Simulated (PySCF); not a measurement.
Gas-phase reaction: 2 MoO2(OH)2 + 2 NO → Mo2O6 + N2 + 2 H2O2

Computed with PySCF and rigid-rotor harmonic-oscillator thermochemistry at 1 bar. † marks an energy on the PBE0/def2-TZVP geometry and frequencies. Open shells (unrestricted): NO (multiplicity 2); the rest are closed-shell singlets. Spin-orbit splitting is ignored; it lowers the true energy and changes the entropy of NO. Mo: scalar-relativistic def2 core potential, no spin-orbit coupling.

LDA/def2-TZVP† gives ΔH°(298 K) = 132 kJ.

Q: What do PBE0/def2-QZVP†, r2SCAN/def2-TZVP†, ωB97X-V/def2-TZVP† give?

A: PBE0/def2-QZVP†: 169 kJ; r2SCAN/def2-TZVP†: 175 kJ; ωB97X-V/def2-TZVP†: 172 kJ. For scale, ΔH°(298 K) is 132 kJ at this level, 156 kJ at ωB97M-V/def2-TZVP†, and runs from 61 to 292 kJ over the 17 levels computed.
